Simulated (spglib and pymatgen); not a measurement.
This cell was written in a non-standard basis with a shifted origin.

```yaml
crystal:
  lattice:
    - [6.48770, 8.74296, 6.03499]
    - [-4.41685, -7.94502, 3.42052]
    - [-6.04549, -12.67658, -0.81169]
  atoms:
    - { symbol: Cl, position: [0.69845, 0.83391, 0.14856] }
    - { symbol: Cl, position: [0.92741, 0.46947, 0.87744] }
    - { symbol: Cl, position: [0.38059, 0.33399, 0.14840] }
    - { symbol: Cl, position: [0.24527, 0.96939, 0.87760] }
    - { symbol: N, position: [0.31049, 0.65657, 0.50812] }
    - { symbol: Re, position: [0.89873, 0.48009, 0.68460] }
```

Problem. Reduce this cell to its standard setting and name the space group.

Solution. Tetragonal, point group 4, Pearson symbol tI12; the primitive cell holds 6 atoms. Sites, in one of the equivalent choices of origin:

Space group I4 (No. 79); a = b = 8.802 Å, c = 4.106 Å, α = β = γ = 90.00°

```csv
atom,site,symmetry,x,y,z
Re,2a,4..,0.0000,0.0000,0.0144
N,2a,4..,0.0000,0.0000,0.4262
Cl,8c,1,0.2500,0.4323,0.4286
```

Coordinates from mp-568100 of the Materials Project (computed, not measured). By spglib and pymatgen, symprec 0.01 Å.
